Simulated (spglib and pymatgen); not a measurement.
Space group Pnma (No. 62); a = 6.662 Å, b = 4.311 Å, c = 7.393 Å, α = 90.00°, β = 90.00°, γ = 90.00°

```
atom  site  symmetry       x       y       z
----  ----  --------  ------  ------  ------
Sc      4c       .m.  0.0120  0.2500  0.2952
Ni      4c       .m.  0.2102  0.7500  0.0807
Sn      4c       .m.  0.1943  0.2500  0.9107
```

Q: Expand the sites to the full conventional cell.

A: 12 atoms, in fractional coordinates:

| atom | x | y | z |
|---|---|---|---|
| Sc | 0.0120 | 0.2500 | 0.2952 |
| Sc | 0.4880 | 0.7500 | 0.7952 |
| Sc | 0.5120 | 0.2500 | 0.2048 |
| Sc | 0.9880 | 0.7500 | 0.7048 |
| Ni | 0.2102 | 0.7500 | 0.0807 |
| Ni | 0.2898 | 0.2500 | 0.5807 |
| Ni | 0.7102 | 0.7500 | 0.4193 |
| Ni | 0.7898 | 0.2500 | 0.9193 |
| Sn | 0.1943 | 0.2500 | 0.9107 |
| Sn | 0.3057 | 0.7500 | 0.4107 |
| Sn | 0.6943 | 0.2500 | 0.5893 |
| Sn | 0.8057 | 0.7500 | 0.0893 |

Coordinates from mp-5186 of the Materials Project (computed, not measured). By spglib and pymatgen, symprec 0.01 Å.
